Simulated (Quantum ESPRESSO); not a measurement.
Tl2SiF6, space group Fm-3m (No. 225):

```
CELL_PARAMETERS angstrom
      0.00000     4.19569     4.19569
      4.19569     0.00000     4.19569
      4.19569     4.19569     0.00000
ATOMIC_POSITIONS crystal
  Tl 0.25000 0.25000 0.25000
  Tl 0.75000 0.75000 0.75000
  Si 0.00000 0.00000 0.00000
  F  0.79704 0.79704 0.20296
  F  0.20296 0.20296 0.79704
  F  0.20296 0.79704 0.79704
  F  0.79704 0.20296 0.20296
  F  0.79704 0.20296 0.79704
  F  0.20296 0.79704 0.20296
```
The cell comes from the Materials Project (a computed structure). It is Tl2SiF6 in Fm-3m; whether this form has been observed was not checked. Stability against distortions was not tested. Forces on the atoms reach 0.25 eV/Å at this level.

| site | Wyckoff letter | site symmetry |
|---|---|---|
| Tl | c | -43m |
| Si | a | m-3m |
| F | e | 4mm |

Cores are frozen. Against all-electron runs on small test molecules, this scheme's |Vzz| missed by −6 to +4 % (−29 % in KF) on F.

Where does symmetry force the field gradient to vanish or to be axial, and what does the PAW reconstruction of the field gradient on a scalar-relativistic PBE ground state (a modified build of Quantum ESPRESSO, JTH datasets) give?


```json
[
 {"site": "Tl", "by symmetry": "vanishes (cubic site)", "Vzz (a.u.)": "0", "η_Q": "–"},
 {"site": "Si", "by symmetry": "vanishes (cubic site)", "Vzz (a.u.)": "0", "η_Q": "–"},
 {"site": "F", "by symmetry": "axial, η = 0 (an axis of order 3 or more)", "Vzz (a.u.)": "1.102", "η_Q": "0.00"}
]
```
